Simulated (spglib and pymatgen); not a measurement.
# MgCd: one structure

```
MgCd
1.0
    4.92264     0.00000     0.00000
    0.00000     1.62130     7.91056
    0.00000    -1.62130     7.91056
Mg Cd
3 3
Direct
  0.00000   0.99431   0.99431
  0.00000   0.66553   0.66553
  0.50000   0.78247   0.78247
  0.00000   0.33087   0.33087
  0.50000   0.44667   0.44667
  0.50000   0.11348   0.11348
```

Task: Give the reciprocal lattice vectors (with 2π) and the volume of the Brillouin zone.

Result: rows in 1/Å:
```
 1.2764   0.0000   0.0000
 0.0000   1.9377   0.3971
 0.0000  -1.9377   0.3971
```

Zone volume 1.964 Å⁻³.

Task: How many irreducible k-points remain of a Γ-centred 5×7×7 mesh, with time reversal?

Result: 48 of 245.

Coordinates from mp-978274 of the Materials Project (computed, not measured). By spglib and pymatgen, symprec 0.01 Å.
